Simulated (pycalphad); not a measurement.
Computed with pycalphad from the COST 507 light-alloy database (1999), at 1 atm. The database dates from 1999; later assessments differ in places, in temperatures and in the compounds included. Diffusion is slow at the low end, where real alloys seldom reach equilibrium.

Molar enthalpy of Ti-1.47Al (at.%) in equilibrium (SER reference):

```tsv
T (K)	H (kJ/mol)	phases
2100	75.87	liquid
2025	72.42	liquid
1950	68.96	liquid
1875	51.77	bcc
1800	49.06	bcc
1725	46.43	bcc
1650	43.87	bcc
1575	41.38	bcc
1500	38.96	bcc
1425	36.59	bcc
1350	34.28	bcc
1275	32.01	bcc
1200	29.78	bcc
1125	23.20	hcp
1050	20.67	hcp
975	18.20	hcp
900	15.78	hcp
825	13.41	hcp
750	11.10	hcp
675	8.83	hcp
600	6.62	hcp
525	4.47	hcp
```

Cooling from 1950 K to 1875 K, across the freezing range, releases 17.2 kJ/mol, or 361 J/g. The slope is 46 J/(mol K) in the liquid and 36 J/(mol K) just below the solidus, where it includes any heat of precipitation. Liquidus 1946 K, solidus 1945 K. Changes were sought between steps of 75 K, so a narrower field can be missed.
